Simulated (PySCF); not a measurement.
Gas-phase reaction: 3 GaH + 2 CH3C(CH3)2CH3 + HCl + 2 GaHCl2 = 5 Ga(CH3)2Cl

Computed with PySCF and rigid-rotor harmonic-oscillator thermochemistry at 1 bar. † marks an energy on the PBE0/def2-TZVP geometry and frequencies. MP2 and CCSD(T) freeze the core. All species are closed-shell singlets. B3LYP is the form with VWN-RPA correlation. Ga: all electrons, no relativistic terms. Methyl groups turn as free rotors in Ga(CH3)2Cl. GaH, GaHCl2, Ga(CH3)2Cl: computed as isolated molecules; such fragments, hydroxides, amides, oligomers or adducts are transient or little studied in the gas. MP2 isn't extrapolated to the basis-set limit; its ΔH°(298 K) is -599.3 kJ in def2-SVP and -721.9 kJ in def2-TZVPP. CCSD(T) isn't extrapolated to the basis-set limit. The harmonic model lacks anharmonicity and excited electronic states, which grow with temperature; levels with a mode under 35 cm⁻¹ are left out. Internal rotation in CH3C(CH3)2CH3 is treated as a harmonic vibration of one conformer, which makes the entropy rough.

ΔH° and ΔS° at 298 K: B3LYP/def2-TZVP† -577 kJ, -222 J/K; BLYP/def2-TZVP† -559 kJ, -222 J/K; CCSD(T)/def2-SVP† -508 kJ, -222 J/K; HF/def2-TZVP† -528 kJ, -222 J/K; MP2/def2-SVP† -599 kJ, -222 J/K.

Task: With the heat capacities included, give log10 K (1 bar) at 600, 1000, 1400, 1800, 2500 K from B3LYP/def2-TZVP†, BLYP/def2-TZVP†, CCSD(T)/def2-SVP†, HF/def2-TZVP†, MP2/def2-SVP†.

Result: 
| T (K) | B3LYP/def2-TZVP† | BLYP/def2-TZVP† | CCSD(T)/def2-SVP† | HF/def2-TZVP† | MP2/def2-SVP† |
|---|---|---|---|---|---|
| 600 | 38.7 | 37.2 | 32.7 | 34.5 | 40.7 |
| 1000 | 18.7 | 17.8 | 15.1 | 16.1 | 19.9 |
| 1400 | 10.0 | 9.4 | 7.5 | 8.2 | 10.9 |
| 1800 | 5.2 | 4.6 | 3.2 | 3.7 | 5.8 |
| 2500 | 0.3 | 0.0 | -1.1 | -0.7 | 0.8 |
